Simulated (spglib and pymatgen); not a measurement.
Space group P6₃/m (No. 176); a = 9.116 Å, b = 9.116 Å, c = 3.206 Å, α = 90.00°, β = 90.00°, γ = 120.00°

| atom | site | symmetry | x | y | z |
|---|---|---|---|---|---|
| Mg | 6h | m.. | 0.6566 | 0.0327 | 0.2500 |
| B | 2c | -6.. | 0.3333 | 0.6667 | 0.2500 |
| H | 6h | m.. | 0.1710 | 0.0047 | 0.2500 |
| O | 6h | m.. | 0.1577 | 0.5561 | 0.2500 |
| O | 6h | m.. | 0.2921 | 0.0860 | 0.2500 |

**Question.** Generate every atomic position in the conventional cell.

**Answer.** 26 atoms, in fractional coordinates:

| atom | x | y | z |
|---|---|---|---|
| Mg | 0.0327 | 0.3761 | 0.7500 |
| Mg | 0.3434 | 0.9673 | 0.7500 |
| Mg | 0.3761 | 0.3434 | 0.2500 |
| Mg | 0.6239 | 0.6566 | 0.7500 |
| Mg | 0.6566 | 0.0327 | 0.2500 |
| Mg | 0.9673 | 0.6239 | 0.2500 |
| B | 0.3333 | 0.6667 | 0.2500 |
| B | 0.6667 | 0.3333 | 0.7500 |
| H | 0.0047 | 0.8337 | 0.7500 |
| H | 0.1663 | 0.1710 | 0.7500 |
| H | 0.1710 | 0.0047 | 0.2500 |
| H | 0.8290 | 0.9953 | 0.7500 |
| H | 0.8337 | 0.8290 | 0.2500 |
| H | 0.9953 | 0.1663 | 0.2500 |
| O | 0.1577 | 0.5561 | 0.2500 |
| O | 0.3984 | 0.8423 | 0.2500 |
| O | 0.4439 | 0.6016 | 0.2500 |
| O | 0.5561 | 0.3984 | 0.7500 |
| O | 0.6016 | 0.1577 | 0.7500 |
| O | 0.8423 | 0.4439 | 0.7500 |
| O | 0.0860 | 0.7939 | 0.7500 |
| O | 0.2061 | 0.2921 | 0.7500 |
| O | 0.2921 | 0.0860 | 0.2500 |
| O | 0.7079 | 0.9140 | 0.7500 |
| O | 0.7939 | 0.7079 | 0.2500 |
| O | 0.9140 | 0.2061 | 0.2500 |

The structure is the DFT-relaxed one (GGA, GGA+U or r2SCAN) of Materials Project entry mp-554719. (spglib and pymatgen; tolerance 0.01 Å.)
